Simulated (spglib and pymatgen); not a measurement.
CaV₂O₄ structure problem

Space group Pnma (No. 62); a = 9.2864 Å, b = 2.9574 Å, c = 10.7297 Å, α = 90.00°, β = 90.00°, γ = 90.00°

```tsv
atom	site	symmetry	x	y	z
Ca	4c	.m.	0.2434	0.7500	0.3459
V	4c	.m.	0.0639	0.7500	0.1145
V	4c	.m.	0.4175	0.2500	0.1054
O	4c	.m.	0.2061	0.2500	0.1648
O	4c	.m.	0.1172	0.2500	0.4775
O	4c	.m.	0.0231	0.2500	0.7181
O	4c	.m.	0.4180	0.2500	0.4279
```

Task: List the strongest reflections for neutron radiation (λ = 1.5401 Å).

Result: Simulated powder pattern, neutron, λ = 1.5401 Å (kinematic, ideal powder, no thermal factors, coherent scattering alone; the 30 strongest lines at most, above 1 %, up to 2θ = 90°):

```tsv
2θ (°)	d (Å)	I/Imax (%)	hkl
35.96	2.495	43	(112)+(210)
38.42	2.341	27	(303)
38.72	2.323	28	(204)
39.49	2.279	37	(013)
39.68	2.269	28	(401)
40.72	2.213	94	(113)
42.37	2.131	48	(402)
43.09	2.097	100	(311)
43.22	2.091	25	(105)
44.22	2.046	32	(213)
44.65	2.027	21	(304)
50.65	1.800	23	(411)
54.96	1.669	26	(206)
62.77	1.479	44	(020)
63.99	1.453	24	(216)
69.16	1.357	25	(514)
70.85	1.329	29	(612)
76.05	1.250	18	(323)
76.24	1.247	19	(224)
76.86	1.239	20	(421)
78.68	1.215	38	(422)
78.97	1.211	21	(118)
79.26	1.207	20	(125)
80.27	1.195	17	(324)
81.29	1.182	18	(507)
81.41	1.181	18	(712)
83.58	1.156	26	(615)
84.39	1.147	18	(713)
88.18	1.107	28	(226)
89.09	1.098	28	(517)
```

Structure: Materials Project mp-504712, relaxed with DFT. Analysis: spglib and pymatgen, 0.01 Å.
